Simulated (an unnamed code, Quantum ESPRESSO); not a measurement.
# Band edges of Ta2NOF MXene, 1 layer under strain, part 2 of 2

Wanted: deformation of the bands of Ta2NOF MXene, 1 layer, driven from Python.

Quantum ESPRESSO 7.5; plane-wave DFT, PBE, GBRV ultrasoft pseudopotentials; geometry by the unnamed code with PAW datasets.

So far: The starting structure; Relaxation with the unnamed code.

## 3. Running the series

Under ESM bc1 levels count from the vacuum, or from the mean of the two vacuum levels where the sheet has a dipole, so band edges at unlike strains can be compared.

Level of this step: plane-wave DFT, PBE, GBRV ultrasoft pseudopotentials (Quantum ESPRESSO 7.5).

File run.py:

```python
import json
import numpy as np
from ase import Atoms
from ase.calculators.espresso import Espresso, EspressoProfile

profile = EspressoProfile(command='mpirun -n 2 pw.x -nk 2', pseudo_dir='../pseudo')
pseudopotentials = {'F': 'f_pbe_v1.4.uspp.F.UPF', 'N': 'n_pbe_v1.2.uspp.F.UPF', 'O': 'o_pbe_v1.2.uspp.F.UPF', 'Ta': 'ta_pbe_v1.uspp.F.UPF'}
system = {'ecutwfc': 40, 'ecutrho': 200, 'occupations': 'smearing', 'smearing': 'fd', 'degauss': 0.002}


def calculator(name, kpts, **extra):
    data = dict(control=dict(tprnfor=True, verbosity='high', disk_io='none'),
                system=system | extra,
                electrons=dict(conv_thr=1e-09, mixing_beta=0.4, mixing_mode='plain',
                               electron_maxstep=100))
    return Espresso(profile=profile, directory=name, pseudopotentials=pseudopotentials, kpts=kpts, input_data=data)


def centre(atoms):
    z = atoms.positions[:, 2]
    atoms.positions[:, 2] -= (z.max() + z.min()) / 2  # ESM wants the slab about z = 0
    return atoms

sheet = Atoms(
    ['F', 'Ta', 'N', 'Ta', 'O'],
    scaled_positions=[
        [0.3333333333, 0.6666666667, 0.3729044558],
        [0.6666666667, 0.3333333333, 0.4449612847],
        [0.0000000000, 0.0000000000, 0.4977074324],
        [0.3333333333, 0.6666666667, 0.5591749761],
        [0.6666666667, 0.3333333333, 0.6122860633]],
    cell=[
        [3.165238897766, 0.000000000000, 0.000000000000],
        [-1.582619448883, 2.741177294512, 0.000000000000],
        [0.000000000000, 0.000000000000, 19.750964233400]],
    pbc=True)

rows = []
for strain in [-0.03, -0.015, 0.0, 0.015, 0.03]:
    atoms = sheet.copy()
    atoms.set_cell(sheet.cell.array * [[1 + strain], [1 + strain], [1]], scale_atoms=True)
    atoms = centre(atoms)
    atoms.calc = calculator(f's{strain:+.3f}', (12, 12, 1), assume_isolated='esm', esm_bc='bc1', nbnd=26)
    energy = atoms.get_potential_energy()
    levels = np.array([atoms.calc.get_eigenvalues(kpt=i) for i in range(len(atoms.calc.get_ibz_k_points()))])
    top, bottom = levels[:, 21].max(), levels[:, 22].min()
    direct = (levels[:, 22] - levels[:, 21]).min()
    rows.append([strain, energy, top, bottom, direct])
    print(f'strain {strain:+.3f}: E = {energy:.5f} eV, valence top {top:.3f}, conduction bottom {bottom:.3f}, '
          f'gap {bottom - top:.3f}, least direct gap {direct:.3f} eV')

x, energy, top, bottom, direct = np.array(rows).T
area = np.linalg.norm(np.cross(*sheet.cell[:2]))
stiffness = np.polyfit(x, energy, 2)[0] / area * 16.0218  # C11 + C12, heights clamped
print(f'valence and conduction edges move by {np.polyfit(x, top, 1)[0]:.2f} and {np.polyfit(x, bottom, 1)[0]:.2f} eV per unit biaxial strain')
print(f'C11 + C12 with clamped heights: {stiffness:.1f} N/m')
json.dump(dict(rows=rows, stiffness=stiffness), open('result.json', 'w'))
```

Started as:

```bash
> OMP_NUM_THREADS=1 python run.py
```

Output:

```text
strain -0.030: E = -5239.76814 eV, valence top -3.223, conduction bottom -4.986, gap -1.763, least direct gap 0.239 eV
strain -0.015: E = -5239.93611 eV, valence top -3.193, conduction bottom -4.993, gap -1.800, least direct gap 0.135 eV
strain +0.000: E = -5239.99173 eV, valence top -3.232, conduction bottom -5.028, gap -1.796, least direct gap 0.038 eV
strain +0.015: E = -5239.94861 eV, valence top -3.445, conduction bottom -5.087, gap -1.642, least direct gap 0.051 eV
strain +0.030: E = -5239.81838 eV, valence top -3.643, conduction bottom -5.166, gap -1.522, least direct gap 0.134 eV
valence and conduction edges move by -7.29 and -3.02 eV per unit biaxial strain
C11 + C12 with clamped heights: 407.5 N/m
```

The input that ASE wrote for the first run, and its log:

```
&CONTROL
   verbosity        = 'high'
   tprnfor          = .true.
   disk_io          = 'none'
   pseudo_dir       = '../pseudo'
/
&SYSTEM
   nbnd             = 26
   ecutwfc          = 40
   ecutrho          = 200
   occupations      = 'smearing'
   degauss          = 0.002
   smearing         = 'fd'
   assume_isolated  = 'esm'
   esm_bc           = 'bc1'
   ntyp             = 4
   nat              = 5
   ibrav            = 0
/
&ELECTRONS
   electron_maxstep = 100
   conv_thr         = 1e-09
   mixing_mode      = 'plain'
   mixing_beta      = 0.4
/
&IONS
/
&CELL
/
&FCP
/
&RISM
/
ATOMIC_SPECIES
F 18.998403163 f_pbe_v1.4.uspp.F.UPF
Ta 180.94788 ta_pbe_v1.uspp.F.UPF
N 14.007 n_pbe_v1.2.uspp.F.UPF
O 15.999 o_pbe_v1.2.uspp.F.UPF

K_POINTS automatic
12 12 1  0 0 0

CELL_PARAMETERS angstrom
3.07028173083302 0.00000000000000 0.00000000000000
-1.53514086541651 2.65894197567664 0.00000000000000
0.00000000000000 0.00000000000000 19.75096423340000

ATOMIC_POSITIONS angstrom
F -0.0000000002 1.7726279839 -2.3640087839  
Ta 1.5351408656 0.8863139918 -0.9408169336  
N 0.0000000000 0.0000000000 0.1009703431  
Ta -0.0000000002 1.7726279839 1.3150136002  
O 1.5351408656 0.8863139918 2.3640087839
```

```text
Program PWSCF v.7.5 starts
[citation notice left out]

     Parallel version (MPI & OpenMP), running on       2 processor cores
     Number of MPI processes:                 2
     Threads/MPI process:                     1

     MPI processes distributed on     1 nodes
[... 1 line left out ...]

Warning: card &CELL ignored
Warning: card &FCP ignored
Warning: card &RISM ignored

     Current dimensions of program PWSCF are:
     Max number of different atomic species (ntypx) = 10
     Max number of k-points (npk) =  40000
     Max angular momentum in pseudopotentials (lmaxx) =  4
     Message from routine setup:
     using ibrav=0 with symmetry is DISCOURAGED, use correct ibrav instead

     K-points division:     npool     =       2
     Subspace diagonalization in iterative solution of the eigenvalue problem:
     a serial algorithm will be used

     G-vector sticks info
     --------------------
     sticks:   dense  smooth     PW     G-vecs:    dense   smooth      PW
     Sum         463     367    121                51871    37213    6527

     Using Slab Decomposition

     bravais-lattice index     =            0
     lattice parameter (alat)  =       5.8020  a.u.
     unit-cell volume          =    1088.1080 (a.u.)^3
     number of atoms/cell      =            5
     number of atomic types    =            4
     number of electrons       =        44.00
     number of Kohn-Sham states=           26
     kinetic-energy cutoff     =      40.0000  Ry
     charge density cutoff     =     200.0000  Ry
     scf convergence threshold =      1.0E-09
     mixing beta               =       0.4000
     number of iterations used =            8  plain     mixing
     Exchange-correlation= SLA  PW   PBE  PBE
                           (   1   4   3   4   0   0   0)

     Effective Screening Medium Method
     =================================
     Boundary Conditions: Vacuum-Slab-Vacuum
     total charge in unit cell        =   0.0000
     grid points for fit at edges     =        4

[... 10 lines left out ...]
     PseudoPot. # 1 for F  read from file:
     ../pseudo/f_pbe_v1.4.uspp.F.UPF
     Pseudo is Ultrasoft, Zval =  7.0
     Generated by new atomic code, or converted to UPF format
     Using radial grid of  799 points,  4 beta functions with:
                l(1) =   0
                l(2) =   0
                l(3) =   1
                l(4) =   1
     Q(r) pseudized with  8 coefficients,  rinner =    0.950   0.950   0.950

     PseudoPot. # 2 for Ta read from file:
     ../pseudo/ta_pbe_v1.uspp.F.UPF
     Pseudo is Ultrasoft + core correction, Zval = 13.0
     Generated by new atomic code, or converted to UPF format
     Using radial grid of  921 points,  7 beta functions with:
                l(1) =   0
                l(2) =   0
                l(3) =   1
                l(4) =   1
                l(5) =   2
                l(6) =   2
                l(7) =   3
[... 808 lines left out ...]

     negative rho (up, down):  1.924E-01 0.000E+00

     Forces acting on atoms (cartesian axes, Ry/au):

     atom    1 type  1   force =     0.00000000    0.00000000   -0.02029277
     atom    2 type  2   force =     0.00000000    0.00000000   -0.02993799
     atom    3 type  3   force =     0.00000000   -0.00000000    0.01266488
     atom    4 type  2   force =     0.00000000    0.00000000   -0.00016118
     atom    5 type  4   force =     0.00000000    0.00000000    0.03766798
     The non-local contrib.  to forces
     atom    1 type  1   force =     0.00000000    0.00000000    1.11725222
     atom    2 type  2   force =     0.00000000    0.00000000   -0.22432380
     atom    3 type  3   force =     0.00000000   -0.00000000   -0.08991591
     atom    4 type  2   force =     0.00000000    0.00000000   -0.13624734
     atom    5 type  4   force =     0.00000000    0.00000000   -1.06534259
     The ionic contribution  to forces
     atom    1 type  1   force =     0.00000000   -0.00000000 -108.00675134
     atom    2 type  2   force =    -0.00000000    0.00000000  -92.31140728
     atom    3 type  3   force =     0.00000000   -0.00000000    0.57469970
     atom    4 type  2   force =     0.00000000   -0.00000000  108.13291338
     atom    5 type  4   force =    -0.00000000    0.00000000   91.61054553
     The local contribution  to forces
     atom    1 type  1   force =     0.00000003   -0.00000001  106.86915119
     atom    2 type  2   force =    -0.00000001    0.00000000   92.53002261
     atom    3 type  3   force =     0.00000000   -0.00000000   -0.47283933
     atom    4 type  2   force =     0.00000001   -0.00000001 -107.99706025
     atom    5 type  4   force =    -0.00000001    0.00000001  -90.51263994
     The core correction contribution to forces
     atom    1 type  1   force =     0.00000000    0.00000000    0.00000000
     atom    2 type  2   force =     0.00000000   -0.00000000   -0.02431322
     atom    3 type  3   force =    -0.00000000    0.00000000    0.00069572
     atom    4 type  2   force =    -0.00000000    0.00000000    0.00019939
     atom    5 type  4   force =    -0.00000000    0.00000000    0.00507729
     The Hubbard contrib.    to forces
     atom    1 type  1   force =     0.00000000    0.00000000    0.00000000
     atom    2 type  2   force =     0.00000000    0.00000000    0.00000000
     atom    3 type  3   force =     0.00000000    0.00000000    0.00000000
     atom    4 type  2   force =     0.00000000    0.00000000    0.00000000
     atom    5 type  4   force =     0.00000000    0.00000000    0.00000000
     The SCF correction term to forces
     atom    1 type  1   force =    -0.00000000    0.00000000    0.00005517
     atom    2 type  2   force =     0.00000000    0.00000000    0.00008370
     atom    3 type  3   force =    -0.00000000   -0.00000000    0.00002469
     atom    4 type  2   force =    -0.00000000    0.00000000    0.00003364
     atom    5 type  4   force =     0.00000000   -0.00000000    0.00002769

     Total force =     0.053734     Total SCF correction =     0.000112
     Message from routine punch:
     Nothing written, as per user request (disk_io='none')

[... 1 line left out ...]

[... 1 line left out ...]

[... 1 line left out ...]

[... 3 lines left out ...]

[... 1 line left out ...]

[... 2 lines left out ...]

[... 1 line left out ...]

[... 1 line left out ...]

=------------------------------------------------------------------------------=
   JOB DONE.
=------------------------------------------------------------------------------=
```

Numbers from this step:

```
biaxial stiffness : 407.5 N/m
```

Band edge from the vacuum level against biaxial strain:

```
biaxial strain (%)  valence top (eV)  conduction bottom (eV)
             -3.00             -3.22                   -4.99
             -1.50             -3.19                   -4.99
              0.00             -3.23                   -5.03
              1.50             -3.44                   -5.09
              3.00             -3.64                   -5.17
```

Table of gap by biaxial strain:

```
biaxial strain (%)  on the mesh (eV)  least direct (eV)
             -3.00             -1.76              0.239
             -1.50             -1.80              0.136
              0.00             -1.80             0.0385
              1.50             -1.64             0.0514
              3.00             -1.52              0.134
```

Energy over the lowest against biaxial strain:

```
biaxial strain (%)  energy over the lowest (meV)
             -3.00                           224
             -1.50                          55.6
              0.00                             0
              1.50                          43.1
              3.00                           173
```

## 4. Running the series: PBE, SSSP efficiency

Level of this step: plane-wave DFT, PBE, SSSP efficiency pseudopotentials (Quantum ESPRESSO 7.5).

run.py, as its differences from the input of step 3:

```diff
@@ -6,4 +6,4 @@
 profile = EspressoProfile(command='mpirun -n 2 pw.x -nk 2', pseudo_dir='../pseudo')
-pseudopotentials = {'F': 'f_pbe_v1.4.uspp.F.UPF', 'N': 'n_pbe_v1.2.uspp.F.UPF', 'O': 'o_pbe_v1.2.uspp.F.UPF', 'Ta': 'ta_pbe_v1.uspp.F.UPF'}
-system = {'ecutwfc': 40, 'ecutrho': 200, 'occupations': 'smearing', 'smearing': 'fd', 'degauss': 0.002}
+pseudopotentials = {'F': 'f_pbe_v1.4.uspp.F.UPF', 'N': 'N.pbe-n-radius_5.UPF', 'O': 'O.pbe-n-kjpaw_psl.0.1.UPF', 'Ta': 'Ta_pbe_v1.uspp.F.UPF'}
+system = {'ecutwfc': 45, 'ecutrho': 360, 'occupations': 'smearing', 'smearing': 'fd', 'degauss': 0.002}
```

Started as:

```bash
> OMP_NUM_THREADS=1 python run.py
```

Output:

```text
strain -0.030: E = -5367.97766 eV, valence top -3.229, conduction bottom -4.987, gap -1.758, least direct gap 0.240 eV
strain -0.015: E = -5368.14184 eV, valence top -3.199, conduction bottom -4.994, gap -1.796, least direct gap 0.136 eV
strain +0.000: E = -5368.19431 eV, valence top -3.234, conduction bottom -5.029, gap -1.795, least direct gap 0.039 eV
strain +0.015: E = -5368.14832 eV, valence top -3.447, conduction bottom -5.089, gap -1.643, least direct gap 0.050 eV
strain +0.030: E = -5368.01536 eV, valence top -3.645, conduction bottom -5.168, gap -1.523, least direct gap 0.133 eV
valence and conduction edges move by -7.21 and -3.05 eV per unit biaxial strain
C11 + C12 with clamped heights: 406.1 N/m
```

Numbers from this step:

| Quantity | Value |
| --- | --- |
| biaxial stiffness | 406.1 N/m |

Table of band edge from the vacuum level by biaxial strain:

```
biaxial strain (%)  valence top (eV)  conduction bottom (eV)
             -3.00             -3.23                   -4.99
             -1.50             -3.20                   -4.99
              0.00             -3.23                   -5.03
              1.50             -3.45                   -5.09
              3.00             -3.65                   -5.17
```

The gap by biaxial strain:

```
biaxial strain (%)  on the mesh (eV)  least direct (eV)
             -3.00             -1.76              0.240
             -1.50             -1.80              0.136
              0.00             -1.80             0.0393
              1.50             -1.64             0.0504
              3.00             -1.52              0.133
```

Energy over the lowest against biaxial strain:

```
biaxial strain (%)  energy over the lowest (meV)
             -3.00                           217
             -1.50                          52.5
              0.00                             0
              1.50                          46.0
              3.00                           179
```

## 5. The arithmetic

Under equal strain ε in the plane, E = A (C11 + C12) ε². From the points at ±1.5 %: d²E/dε² = (55.62 + 43.12 − 2 × 0.00) meV / 0.015² = 439 eV, and 439/(2 × 8.676 Å²) × 16.02 = 405 N/m.

## 6. Outcome

```json
{"C11 + C12, heights clamped, PBE, GBRV ultrasoft": "408 N/m", "C11 + C12, heights clamped, PBE, SSSP efficiency": "406 N/m"}
```

In words: The sheet's biaxial stiffness comes to 408 N/m (PBE, GBRV ultrasoft). The bands overlap at every strain: the sheet is a metal, and edges by band count are no gaps. Heights are clamped under strain, which makes a sheet with several atomic planes too stiff. Semilocal gaps are too small. The sheet carries a dipole, so the two faces have unlike vacuum levels and the zero lies between them. Spin-orbit coupling is left out; depending on the atoms that carry the levels of interest, it can split and shift them by tenths of an eV to an eV or more.

[Logs are printed without paths, hosts, clocks, repeated set-up lines and the standing remarks that a program may print on its own settings, such as how far it seeks lower states.]

[Hosts, paths, dates, database ids (printed as entryN), source tags and the programs' standing remarks are cut or masked in the printed files.]

[Maps of the electrostatic potential energy from the unnamed code leave out the sawtooth potential of an applied field or a dipole correction, so their vacuum need not be flat; planar profiles and work functions include it.]
